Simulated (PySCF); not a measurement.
Gas-phase reaction: 2 SiH₂F + SiF₄ → SiH₂F₂ + 2 SiHF₂

Energies from PySCF, thermal terms from the rigid-rotor harmonic-oscillator model, ideal gas at 1 bar. † marks an energy on the PBE0/def2-TZVP geometry and frequencies; other levels use their own. Open shells (unrestricted): SiH₂F (multiplicity 2), SiHF₂ (multiplicity 2); the rest are closed-shell singlets. B3LYP is the form with VWN-RPA correlation. SiH₂F, SiHF₂: computed as isolated molecules; such fragments, hydroxides, amides, oligomers or adducts are transient or little studied in the gas.

ωB97X-V/def2-TZVP† gives ΔH°(298 K) = 17 kJ.

Q: What do PBE/def2-TZVP†, PBE/def2-SVP, B3LYP/def2-TZVP† give?

A: PBE/def2-TZVP†: 11 kJ; PBE/def2-SVP: 12 kJ; B3LYP/def2-TZVP†: 13 kJ. For scale, ΔH°(298 K) is 17 kJ at this level, 20 kJ at ωB97M-V/def2-TZVP†, and runs from -38 to 34 kJ over the 20 levels computed.
